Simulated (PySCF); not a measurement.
Gas-phase reaction: 2 ZnCH₃ = 2 ZnH₂ + C₂H₂ (acetylene)

Method: PySCF energies (xtb for GFN2) plus ideal-gas RRHO corrections (1 bar). † marks an energy on the PBE0/def2-TZVP geometry and frequencies; other levels use their own. MP2 and CCSD(T) freeze the core. 6-31G* has spherical d functions here. Open shells (unrestricted): ZnCH₃ (multiplicity 2); the rest are closed-shell singlets. GFN2 has no spin-polarisation term. B3LYP is the form with VWN-RPA correlation. Zn: all electrons, no relativistic terms. ZnCH₃, ZnH₂: computed as isolated molecules; such fragments, hydroxides, amides, oligomers or adducts are transient or little studied in the gas. MP2 isn't extrapolated to the basis-set limit. CCSD(T) isn't extrapolated to the basis-set limit.

| level | ΔH°(298 K), kJ |
|---|---|
| B3LYP/6-31G* | ___ |
| B3LYP/def2-TZVP† | ___ |
| CCSD(T)/def2-SVP† | ___ |
| GFN2-xTB | -145 |
| HF/6-31G* | 207 |
| HF/def2-TZVP† | ___ |
| MP2/def2-SVP† | 112 |
| PBE0/def2-QZVP† | 150 |
| PBE0/def2-SVP† | 164 |
| r2SCAN/def2-TZVP† | 138 |
| LDA/def2-TZVP† | 147 |

Fill in the missing entries.


- B3LYP/6-31G*, ΔH°(298 K), kJ: 180
- B3LYP/def2-TZVP†, ΔH°(298 K), kJ: 118
- CCSD(T)/def2-SVP†, ΔH°(298 K), kJ: 111
- HF/def2-TZVP†, ΔH°(298 K), kJ: 159
